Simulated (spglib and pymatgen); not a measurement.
## SmTlZn in P6₃/mmc

Space group P6₃/mmc (No. 194); a = 4.678 Å, b = 4.678 Å, c = 7.573 Å, α = 90.00°, β = 90.00°, γ = 120.00°

```json
[
 {"atom": "Sm", "site": "2a", "symmetry": "-3m.", "x": "0.0000", "y": "0.0000", "z": "0.0000"},
 {"atom": "Zn", "site": "2d", "symmetry": "-6m2", "x": "0.6667", "y": "0.3333", "z": "0.2500"},
 {"atom": "Tl", "site": "2c", "symmetry": "-6m2", "x": "0.3333", "y": "0.6667", "z": "0.2500"}
]
```

In the conventional cell, repeated periodically, the Tl atom at (0.3333, 0.6667, 0.2500) of the first cell is removed; no atom relaxes.

Problem. Which space group has the crystal after this change?

Solution. Hexagonal, point group -6m2 (order 12, from 24), Pearson symbol hP5. Geometry alone; nothing is said of energy. Sites in one of the equivalent settings:

Space group P-6m2 (No. 187); a = b = 4.6783 Å, c = 7.5726 Å, α = β = 90.00°, γ = 120.00°

| atom | site | symmetry | x | y | z |
|---|---|---|---|---|---|
| Sm | 2g | 3m. | 0.0000 | 0.0000 | 0.2500 |
| Zn | 1d | -6m2 | 0.3333 | 0.6667 | 0.5000 |
| Zn | 1e | -6m2 | 0.6667 | 0.3333 | 0.0000 |
| Tl | 1f | -6m2 | 0.6667 | 0.3333 | 0.5000 |

The structure is the DFT-relaxed one (GGA, GGA+U or r2SCAN) of Materials Project entry mp-1019256. (spglib and pymatgen; tolerance 0.01 Å.)
